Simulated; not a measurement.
Run on C (P6_3/mmc, 4 atoms in the cell): zone-centre phonon calculation.

Computed with PBEsol, default PAW files made with PBE (plane waves).

```xyz
4
Lattice="1.2337 -2.1368 0.0000 1.2337 2.1368 0.0000 0.0000 0.0000 6.7301" Properties=species:S:1:pos:R:3 pbc="T T T"
C      0.0000     0.0000     1.6825
C      0.0000     0.0000     5.0476
C      1.2337     0.7123     1.6825
C      1.2337    -0.7123     5.0476
```

Reference input (self-consistent single point, DFT, PBEsol, plane waves, default PAW files made with PBE): basis.ecutwfc = 420 eV; kpoints.mp_grid.grid = 15 15 5; hamiltonian.xc = pbesol; hamiltonian.pseudopotentials = {kind: paw} (the program's default PAW files); scf.occupations.method = gaussian; scf.occupations.width = 0.1 eV. This run's input differs from it in these lines:

Input for the program:
```diff
@@ -19,7 +19,5 @@
 scf:
-  occupations: { method: gaussian, width: 0.1 }
-output:
-  forces: true
-  eigenvalues: true
-  stress: true
+  occupations: { method: gaussian, width: 0.5 }
+phonons:
+  method: dfpt
```

Log, with long lists cut:

```
SCF iter   1: F=—  HF=-986.753948 eV  |F-HF|=—  |Δ(HF+E_count)|=         —  Δρ=3.50e-3  dr2=2.77e-3  ethr=1.77e-3  ⟨swp⟩=5.1  Hψ=11812  notcnv=0
all-band conjugate gradients solve this SCF's bands
preconditioner: auto → none
SCF iter   2: F=—  HF=-986.754373 eV  |F-HF|=—  |Δ(HF+E_count)|=   4.25e-4  Δρ=2.00e-3  dr2=1.03e-3  ethr=1.73e-5  ⟨swp⟩=2.2  Hψ=5006  notcnv=0
   [... lines left out ...]
SCF iter   5: F=—  HF=-986.754480 eV  |F-HF|=—  |Δ(HF+E_count)|=   4.14e-7  Δρ=1.18e-5  dr2=2.56e-8  ethr=2.92e-9  ⟨swp⟩=2.4  Hψ=3833  notcnv=0
SCF iter   6: F=—  HF=-986.754480 eV  |F-HF|=—  |Δ(HF+E_count)|=   1.04e-8  Δρ=4.28e-6  dr2=3.07e-9  ethr=1.60e-10  ⟨swp⟩=2.8  Hψ=3855  notcnv=0
SCF iter   7: F=—  HF=-986.754480 eV  |F-HF|=—  |Δ(HF+E_count)|=  1.39e-10  Δρ=1.30e-6  dr2=2.38e-10  ethr=1.92e-11  ⟨swp⟩=2.6  Hψ=3860  notcnv=0
SCF iter   8: F=-986.754480 eV  HF=-986.754480 eV  |F-HF|=0.00e0  |Δ(HF+E_count)|=  7.17e-11  Δρ=3.03e-8  dr2=1.10e-13  ethr=1.00e-12  ⟨swp⟩=4.8  Hψ=11868  notcnv=0
SCF 1 converged in 8 iterations: F = -986.754480 eV  dr2 = 1.10e-13
DFPT response loops at Γ: preconditioner auto → Kerker (q_TF=auto, 2.389 Å⁻¹) (partly filled bands, converged f_vac=0.000) …
Free energy (F): -986.754480 eV
Internal energy: -986.744855 eV  (E = F + TS)
E sigma→0 (E₀):  -986.749668 eV
Entropy (-TS):   -0.009625 eV (-2.406 meV/atom)
Fermi energy:    6.852819 eV
--- Phonons (Γ-DFPT): 4 representative perturbations + reference, on 192 of 1125 k-points (Σ response iterations 12) ---
  k mesh reduced under 4 symmetry operations, with k and −k counted as one. Each operation leaves every solved displacement unchanged or reverses it
  ASR residual: 1.767e-5 → 0.000e0 eV/Å²; symmetrization residual: 5.141e-7 eV/Å²
  ASR residual per site (eV/Å²): 1.77e-5 1.77e-5 1.35e-5 1.35e-5
  Γ frequencies (cm⁻¹): 0.00 0.00 0.00 39.34 39.34 108.52 868.22 872.59 1555.75 1555.75 1560.17 1560.17
  non-analytic LO–TO correction: not included (Born effective charges unavailable; polar crystals: no LO–TO splitting at Γ)
```

The run converged in 8 iterations. 

Summary of the result:
- Free energy E − TS (on the zero of these files) = -986.7545 eV
- Fermi level (on the code's own zero) = 6.85 eV
- Zone-centre frequencies (cm⁻¹; negative means imaginary) = 0, 0, 0, 39, 39, 109, 868, 873, 1556, 1556, 1560, 1560

The starting cell has typed, rounded lattice constants, without a prior relaxation at this level. Its lattice was rescaled by up to half a per cent.
